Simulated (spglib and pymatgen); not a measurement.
An unreduced description of a crystal follows.

```
CELL_PARAMETERS angstrom
      0.00000     8.62337     0.00000
     -8.48003    -8.62337     0.00000
     -8.48003     8.62337     6.07100
ATOMIC_POSITIONS crystal
  As 0.22638 0.16942 0.09370
  As 0.20706 0.65222 0.09370
  As 0.72426 0.16942 0.59370
  As 0.70918 0.65222 0.59370
  O  0.00380 0.27482 0.59370
  O  0.15764 0.27482 0.09370
  O  0.16302 0.78092 0.59370
  O  0.92093 0.50896 0.09370
  O  0.27580 0.54682 0.09370
  O  0.77293 0.99979 0.86196
  O  0.37497 0.53631 0.82544
  O  0.72465 0.31268 0.59370
  O  0.51251 0.31268 0.09370
  O  0.66051 0.82185 0.32544
  O  0.84597 0.53631 0.32544
  O  0.05847 0.28533 0.36196
  O  0.13151 0.82185 0.82544
  O  0.42964 0.54682 0.59370
  O  0.42282 0.04072 0.09370
  O  0.70879 0.50896 0.59370
  O  0.01062 0.78092 0.09370
  O  0.27042 0.04072 0.59370
  O  0.58747 0.28533 0.86196
  O  0.30193 0.99979 0.36196
  Zn 0.70758 0.15625 0.34827
  Zn 0.44655 0.26698 0.59370
  Zn 0.98689 0.55466 0.59370
  Zn 0.70758 0.15625 0.84827
  Zn 0.72586 0.66539 0.33913
  Zn 0.73423 0.55466 0.09370
  Zn 0.72586 0.66539 0.83913
  Zn 0.69921 0.26698 0.09370
```

Task: Reduce this cell to its standard setting and name the space group.

Result: Orthorhombic, point group mmm, Pearson symbol oP32; the primitive cell holds 32 atoms. Sites, in one of the equivalent choices of origin:

Space group Pnnm (No. 58); a = 8.4800 Å, b = 8.6234 Å, c = 6.0710 Å, α = β = γ = 90.00°

```tsv
atom	site	symmetry	x	y	z
Zn	4g	..m	0.8562	0.1263	0.0000
Zn	4f	..2	0.5000	0.0000	0.2454
As	4g	..m	0.2414	0.2489	0.0000
O	4g	..m	0.0981	0.1061	0.0000
O	4g	..m	0.1360	0.4231	0.0000
O	8h	1	0.3572	0.2355	0.2317
O	4g	..m	0.6299	0.0762	0.0000
```

Coordinates from mp-731664 of the Materials Project (computed, not measured). (spglib and pymatgen; tolerance 0.01 Å.)
